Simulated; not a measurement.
Input:

Input for the program:
```yaml
crystal:
  periodic: [false, false, false]
  atoms:
    - {symbol: O, position_ang: [0.00838663, 0.04130980, -0.90357320]}
    - {symbol: O, position_ang: [0.07263338, 0.03420652, 0.75102808]}
    - {symbol: H, position_ang: [0.98928838, 0.27448674, -0.99938826]}
    - {symbol: O, position_ang: [-1.02192122, -0.32813887, 1.16588603]}
basis:
  gaussian:
    orbitals: def2-TZVP
hamiltonian:
  xc: b3lyp
  dispersion: d3bj
magnetization: {spin_polarized: true, initial_magnetization: 1}
relax: {f_tol: 0.002, max_steps: 150}
```

Question: Which total energy does the run end on?

Answer: -226.16468 Eh (B3LYP-D3(BJ)/def2-TZVP). The basis has 99 functions.

It need not be the lowest isomer of its formula.
